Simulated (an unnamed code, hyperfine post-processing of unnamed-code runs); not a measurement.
# Li2FePCO7: paramagnetic NMR shifts, part 2 of 2

Wanted: contact shifts and dipolar anisotropies of 7Li, 31P and 13C in paramagnetic Li2FePCO7 at 330 K.

DFT, PBEsol+U, plane-wave PAW, default files, collinear spin, scalar-relativistic.

So far. Step 2 (Saturated spin state): Spin density in the ac plane at fractional y = 0.249, with atoms of Fe and P and O and C within 0.2 Å of it.

**3. Reversing single moments**

Above the ordering point the moments are not free: their couplings set the Weiss constant, which scales every shift. Reversing one ion measures these couplings, and shows at once how much of each shift that ion sends.

Contents of input.yaml:

```yaml
crystal:
  lattice:
    - [5.063027, 0.0, 0.0]
    - [-0.470397, 6.325674, 0.0]
    - [-0.452052, -0.938807, 8.442402]
  atoms:
    - { symbol: Fe, position: [0.8087095988, 0.2510650068, 0.148234983], spin: -3.9 }
    - { symbol: Fe, position: [0.1912904012, 0.7489349932, 0.851765017], spin: 3.9 }
    - { symbol: P, position: [0.711102471, 0.7424658692, 0.0761217181] }
    - { symbol: P, position: [0.288897529, 0.2575341308, 0.9238782819] }
    - { symbol: O, position: [0.8819804934, 0.9402942129, 0.1571689453] }
    - { symbol: O, position: [0.9723924382, 0.2798143191, 0.3800244658] }
    - { symbol: O, position: [0.8253276603, 0.6756089364, 0.9131114524] }
    - { symbol: O, position: [0.7125302967, 0.5572826362, 0.1797403458] }
    - { symbol: O, position: [0.7054169788, 0.2514566999, 0.5825245889] }
    - { symbol: O, position: [0.5811813486, 0.1993804246, 0.9478876458] }
    - { symbol: O, position: [0.4558547565, 0.7839407397, 0.6726224287] }
    - { symbol: O, position: [0.5441452435, 0.2160592603, 0.3273775713] }
    - { symbol: O, position: [0.4188186514, 0.8006195754, 0.0521123542] }
    - { symbol: O, position: [0.2945830212, 0.7485433001, 0.4174754111] }
    - { symbol: O, position: [0.2874697033, 0.4427173638, 0.8202596542] }
    - { symbol: O, position: [0.1180195066, 0.0597057871, 0.8428310547] }
    - { symbol: O, position: [0.1746723397, 0.3243910636, 0.0868885476] }
    - { symbol: O, position: [0.0276075618, 0.7201856809, 0.6199755342] }
    - { symbol: C, position: [0.74345405, 0.2489137754, 0.4372635726] }
    - { symbol: C, position: [0.25654595, 0.7510862246, 0.5627364274] }
    - { symbol: Li, position: [0.7534328184, 0.0340090051, 0.7269883401] }
    - { symbol: Li, position: [0.6439901859, 0.5160023861, 0.7166052971] }
    - { symbol: Li, position: [0.3560098141, 0.4839976139, 0.2833947029] }
    - { symbol: Li, position: [0.2465671816, 0.9659909949, 0.2730116599] }
magnetization:
  spin_polarized: true
kpoints:
  mp_grid: { grid: [5, 4, 3] }
scf:
  lower_state_search: "off"
  occupations: { method: fermi_dirac, width: 0.02 }
hamiltonian:
  xc: pbesol
  hubbard: [{ species: Fe, l: d, u_eff: 4 }]
output:
  efg:
    contact_densities: true
    quadrupole_moments_barn: { O: -0.02558, Li: -0.0401 }
  forces: false
```

Command:

```sh
> dft run input.yaml --threads 4 --pin off --max-ram 16384MiB --backend cpu --events-out ev --progress --plain --runs-dir out
```

Log:

```text
[a pick of lines, long numbers rounded; other set-up, energy and force rows are left out]
[...]
atom   1  Fe V_zz =    -2.471814   η = 0.8745   by run symmetry: allowed
[...]
atom   2  Fe V_zz =    -2.471691   η = 0.8744   by run symmetry: allowed
[...]
atom   3  P  V_zz =    -1.308417   η = 0.3731   by run symmetry: allowed
[...]
atom   4  P  V_zz =    -1.308397   η = 0.3731   by run symmetry: allowed
[...]
atom   5  O  V_zz =    +8.960083   η = 0.4943   by run symmetry: allowed   C_q = -5.5420 MHz
[...]
atom   6  O  V_zz =    +9.894990   η = 0.4537   by run symmetry: allowed   C_q = -6.1203 MHz
[...]
atom   7  O  V_zz =    +9.047651   η = 0.4307   by run symmetry: allowed   C_q = -5.5962 MHz
[...]
atom   8  O  V_zz =    +9.384504   η = 0.2624   by run symmetry: allowed   C_q = -5.8045 MHz
[...]
atom   9  O  V_zz =   -12.510283   η = 0.8092   by run symmetry: allowed   C_q = +7.7379 MHz
[...]
atom  14  O  V_zz =   -12.510374   η = 0.8092   by run symmetry: allowed   C_q = +7.7379 MHz
[...]
atom  15  O  V_zz =    +9.384533   η = 0.2624   by run symmetry: allowed   C_q = -5.8045 MHz
[...]
atom  16  O  V_zz =    +8.960130   η = 0.4943   by run symmetry: allowed   C_q = -5.5420 MHz
[...]
atom  17  O  V_zz =    +9.047616   η = 0.4306   by run symmetry: allowed   C_q = -5.5961 MHz
[...]
atom  18  O  V_zz =    +9.895157   η = 0.4537   by run symmetry: allowed   C_q = -6.1204 MHz
[...]
atom  19  C  V_zz =    +2.525266   η = 0.3497   by run symmetry: allowed
[...]
atom  20  C  V_zz =    +2.525284   η = 0.3497   by run symmetry: allowed
[...]
atom  21  Li V_zz =    +0.129637   η = 0.8446   by run symmetry: allowed   C_q = -0.1257 MHz
[...]
atom  22  Li V_zz =    -0.136910   η = 0.4389   by run symmetry: allowed   C_q = +0.1327 MHz
[...]
atom  23  Li V_zz =    -0.136912   η = 0.4390   by run symmetry: allowed   C_q = +0.1328 MHz
[...]
atom  24  Li V_zz =    +0.129636   η = 0.8446   by run symmetry: allowed   C_q = -0.1257 MHz
[...]
Occupation matrices written to <dir>
```

Run time: 67 s. Hardware: 4 threads of Arm Neoverse V2, shared host; peak memory 1.9 GiB.

The parallel state has -19541.9882 eV at zero smearing. Each flip reverses one ion with all its periodic images. It gives an energy and, by half the change of the contact field, the share of that set of ions in each shift at 330 K (ppm; atoms of one site can get unlike shares):

```tsv
atom reversed	energy (eV)	change (meV)	Li(1)	Li(2)	P	C	O(1)	O(2)	O(3)
Fe1	-19542.0019	-13.7	70 / 109	23 / 70	6520 / 7320	-512 / -2.0	373 / 23400	43 / 12000	97 / 23200
```

In mean-field theory Θ = ΔE (S + 1) / (6 S k_B): Θ = -37 K. Couplings between an ion and its own images are missing, and in this cell images lie no farther than 1.2 times the shortest distance between magnetic ions, so couplings that may matter are lost and this Θ is not relied on. Θ = 0 is used for the shifts.

**4. Cost against result**

Spin transfer to the ligands hangs on how far the functional delocalises the open shell, so other levels show how much the fields depend on it.

Contact fields (T) with all moments parallel; times on 4 threads of Arm Neoverse V2, shared host.

```tsv
level	moment (μB)	time	Li(1)	Li(2)	P	C	O(1)	O(2)
PBEsol +U Fe 4 eV	10.00	65 s	0.0378	0.0196	2.91	-0.108	5.02	2.54
PBEsol +U Fe 5.3 eV	10.00	40 s	0.0344	0.0159	2.80	-0.107	4.78	2.45
LDA +U Fe 3 eV	10.00	53 s	0.0359	0.0214	2.84	-0.147	5.04	2.45
```

**5. From fields to shifts**

The shift is δ = B · g μB (S + 1) / (3 k_B (T − Θ)) with g = 2; at 330 K and Θ = 0 K one tesla gives 4749 ppm. The anisotropy is a sum over point dipoles on the Fe ions, scaled alike; on atoms bound to Fe, spin in their own p shell adds an anisotropy that this leaves out.

```tsv
site	nucleus	δ_iso (ppm)	with the calculated Θ	reduced anisotropy (ppm)	asymmetry
Li(1)	7Li	179	161	470	0.79
Li(2)	7Li	93	84	1070	0.92
P	31P	13800	12400	-1330	0.56
C	13C	-514	-462	3090	0.05
O(1)	17O	23800	21400	4970	0.13
O(2)	17O	12100	10800	5080	0.05
O(3)	17O	23300	21000	5750	0.28
O(4)	17O	27400	24600	5090	0.08
O(5)	17O	754	678	1000	0.24
O(6)	17O	21800	19600	4830	0.18
O(7)	17O	13200	11900	4510	0.18
```

The reduced anisotropy is δ_zz − δ_iso, with zz the principal value farthest from δ_iso. The Weiss constant adds its own doubt: exchange couplings from semilocal functionals with a U can miss even their sign, and a Θ lower by 100 K would lower every shift by 23 %.

7Li MAS at 9.4 T (155.6 MHz), 30 kHz, 330 K; contact and dipolar shift alone, no orbital or quadrupolar part; lines under 1.5 % of the strongest are left out. NMR lines, with heights relative to the strongest:

```tsv
position (ppm)	label	intensity
-1064.0	Li(2) -6	2.8
-871.1	Li(2) -5	8.3
-678.3	Li(2) -4	20
-485.4	Li(2) -3	29
-399.1	Li(1) -3	4.1
-292.6	Li(2) -2	27
-206.3	Li(1) -2	18
-99.7	Li(2) -1	34
-13.4	Li(1) -1	72
93.2	Li(2) centre	44
179.4	Li(1) centre	100
286.0	Li(2) +1	31
372.3	Li(1) +1	57
478.9	Li(2) +2	21
565.2	Li(1) +2	23
671.7	Li(2) +3	29
758.0	Li(1) +3	5.3
864.6	Li(2) +4	20
1057.4	Li(2) +5	10
1250.3	Li(2) +6	3.5
```

31P MAS at 9.4 T (162.2 MHz), 30 kHz, 330 K; contact and dipolar shift alone, no orbital or quadrupolar part; lines under 1.5 % of the strongest are left out. Lines of the NMR spectrum (strongest = 100):

```tsv
position (ppm)	label	intensity
12175.4	P -9	1.6
12360.4	P -8	5.3
12545.4	P -7	15
12730.4	P -6	31
12915.4	P -5	51
13100.4	P -4	51
13285.4	P -3	49
13470.4	P -2	37
13655.4	P -1	65
13840.4	P centre	74
14025.4	P +1	93
14210.4	P +2	100
14395.3	P +3	90
14580.3	P +4	66
14765.3	P +5	33
14950.3	P +6	11
15135.3	P +7	3.3
```

**6. What came out**

| Property | Result |
| --- | --- |
| spin of Fe | 2.50 |
| Weiss constant, mean field (rough, not used) | -37 K |
| 7Li contact shift at 330 K, Θ = 0 K | 179, 93 ppm |
| 31P contact shift at 330 K, Θ = 0 K | 13800 ppm |
| 13C contact shift at 330 K, Θ = 0 K | -514 ppm |
| 17O contact shift at 330 K, Θ = 0 K | 23800, 12100, 23300, 27400, 754, 21800, 13200 ppm |

In words: At 330 K the Fe moments shift 7Li on Li(1) by 179 ppm, 7Li on Li(2) by 93 ppm, 31P on P by 13800 ppm, 13C on C by -514 ppm, 17O on O(1) by 23800 ppm and 17O on O(2) by 12100 ppm, scaled with a pure Curie law. No measured Weiss constant is at hand, and the one from single flips is too rough to scale with, so the shifts are given for a pure Curie law; each 30 K of Θ would move them by about 9 %. The calculated Θ of -37 K would multiply them by 0.90. Over the levels shown that keep the moment, the field at Li(1) runs from 0.0344 T (PBEsol +U Fe 5.3 eV) to 0.0378 T (PBEsol +U Fe 4 eV). 1 further run of this session (trial settings, or flips that did not finish) is not shown. The shift of C is negative: the spin density at the nucleus is opposite to the Fe moments, the mark of spin polarisation outweighing delocalisation. All this holds only well above the ordering temperature and the strongest exchange, neither of which is computed. The orbital (chemical) shift and the pseudocontact shift from g anisotropy are not included. For anions bound to the magnetic ion the point-dipole anisotropy lacks the spin in their own p orbitals, and their lines are broad and relax fast. On O(2), O(5), O(6) and O(7) total and valence fields differ by over a quarter of the total (by up to 2.3 times the total); that core part hangs on the functional and on the program's treatment of the cores, and where it exceeds the total neither size nor sign of the shift is settled. The dipole sum is for a spherical crystallite; bulk susceptibility, which broadens real lines, and quadrupolar couplings are left out.

[Logs are printed without paths, hosts, clocks, repeated set-up lines and the standing remarks that a program may print on its own settings, such as how far it seeks lower states.]

[Hosts, paths, dates, database ids (printed as entryN), source tags and the programs' standing remarks are cut or masked in the printed files.]
